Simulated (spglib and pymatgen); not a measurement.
# SiP$_{2}$: one structure

```yaml
crystal:
  lattice:
    - [10.19463, 0.00000, 0.00000]
    - [0.00000, 14.98397, 0.00000]
    - [0.00000, 0.00000, 3.44068]
  atoms:
    - { symbol: Si, position: [0.58877, 0.83998, 0.00000] }
    - { symbol: Si, position: [0.41123, 0.16002, 0.00000] }
    - { symbol: Si, position: [0.08877, 0.66002, 0.00000] }
    - { symbol: Si, position: [0.91123, 0.33998, 0.00000] }
    - { symbol: Si, position: [0.80552, 0.73216, 0.50000] }
    - { symbol: Si, position: [0.19448, 0.26784, 0.50000] }
    - { symbol: Si, position: [0.30552, 0.76784, 0.50000] }
    - { symbol: Si, position: [0.69448, 0.23216, 0.50000] }
    - { symbol: P, position: [0.67156, 0.70056, 0.00000] }
    - { symbol: P, position: [0.32844, 0.29944, 0.00000] }
    - { symbol: P, position: [0.17156, 0.79944, 0.00000] }
    - { symbol: P, position: [0.82844, 0.20056, 0.00000] }
    - { symbol: P, position: [0.75948, 0.93727, 0.00000] }
    - { symbol: P, position: [0.24052, 0.06273, 0.00000] }
    - { symbol: P, position: [0.25948, 0.56273, 0.00000] }
    - { symbol: P, position: [0.74052, 0.43727, 0.00000] }
    - { symbol: P, position: [0.87447, 0.88018, 0.50000] }
    - { symbol: P, position: [0.12553, 0.11982, 0.50000] }
    - { symbol: P, position: [0.37447, 0.61982, 0.50000] }
    - { symbol: P, position: [0.62553, 0.38018, 0.50000] }
    - { symbol: P, position: [0.95915, 0.62354, 0.50000] }
    - { symbol: P, position: [0.04085, 0.37646, 0.50000] }
    - { symbol: P, position: [0.45915, 0.87646, 0.50000] }
    - { symbol: P, position: [0.54085, 0.12354, 0.50000] }
```

Q: Find the space group, the conventional cell and the occupied Wyckoff positions.

A: Orthorhombic, point group mmm, Pearson symbol oP24; the primitive cell holds 24 atoms. Sites, in one of the equivalent choices of origin:

Space group Pbam (No. 55); a = 10.195 Å, b = 14.984 Å, c = 3.441 Å, α = β = γ = 90.00°

```csv
atom,site,symmetry,x,y,z
Si,4g,..m,0.4112,0.1600,0.0000
Si,4h,..m,0.1945,0.2678,0.5000
P,4g,..m,0.3284,0.2994,0.0000
P,4g,..m,0.2405,0.0627,0.0000
P,4h,..m,0.1255,0.1198,0.5000
P,4h,..m,0.0409,0.3765,0.5000
```

Structure: Materials Project mp-9996, relaxed with DFT. Analysis: spglib and pymatgen, 0.01 Å.
